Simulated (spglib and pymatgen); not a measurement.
Space group Pbam (No. 55); a = 7.629 Å, b = 8.738 Å, c = 5.864 Å, α = β = γ = 90.00°

```csv
atom,site,symmetry,x,y,z
Mn,4f,..2,0.0000,0.5000,0.2528
Fe,4h,..m,0.3860,0.3530,0.5000
Bi,4g,..m,0.1467,0.1622,0.0000
O,4g,..m,0.1547,0.4428,0.0000
O,4e,..2,0.0000,0.0000,0.2810
O,4h,..m,0.1446,0.4231,0.5000
O,8i,1,0.3849,0.1986,0.2520
```

### Question
Generate every atomic position in the conventional cell.

### Answer
32 atoms, in fractional coordinates:

| atom | x | y | z |
|---|---|---|---|
| Mn | 0.0000 | 0.5000 | 0.2528 |
| Mn | 0.0000 | 0.5000 | 0.7472 |
| Mn | 0.5000 | 0.0000 | 0.2528 |
| Mn | 0.5000 | 0.0000 | 0.7472 |
| Fe | 0.1140 | 0.8530 | 0.5000 |
| Fe | 0.3860 | 0.3530 | 0.5000 |
| Fe | 0.6140 | 0.6470 | 0.5000 |
| Fe | 0.8860 | 0.1470 | 0.5000 |
| Bi | 0.1467 | 0.1622 | 0.0000 |
| Bi | 0.3533 | 0.6622 | 0.0000 |
| Bi | 0.6467 | 0.3378 | 0.0000 |
| Bi | 0.8533 | 0.8378 | 0.0000 |
| O | 0.1547 | 0.4428 | 0.0000 |
| O | 0.3453 | 0.9428 | 0.0000 |
| O | 0.6547 | 0.0572 | 0.0000 |
| O | 0.8453 | 0.5572 | 0.0000 |
| O | 0.0000 | 0.0000 | 0.2810 |
| O | 0.0000 | 0.0000 | 0.7190 |
| O | 0.5000 | 0.5000 | 0.2810 |
| O | 0.5000 | 0.5000 | 0.7190 |
| O | 0.1446 | 0.4231 | 0.5000 |
| O | 0.3554 | 0.9231 | 0.5000 |
| O | 0.6446 | 0.0769 | 0.5000 |
| O | 0.8554 | 0.5769 | 0.5000 |
| O | 0.1151 | 0.6986 | 0.2520 |
| O | 0.1151 | 0.6986 | 0.7480 |
| O | 0.3849 | 0.1986 | 0.2520 |
| O | 0.3849 | 0.1986 | 0.7480 |
| O | 0.6151 | 0.8014 | 0.2520 |
| O | 0.6151 | 0.8014 | 0.7480 |
| O | 0.8849 | 0.3014 | 0.2520 |
| O | 0.8849 | 0.3014 | 0.7480 |

Coordinates from mp-1221879 of the Materials Project (computed, not measured). Worked out with spglib and pymatgen to 0.01 Å.
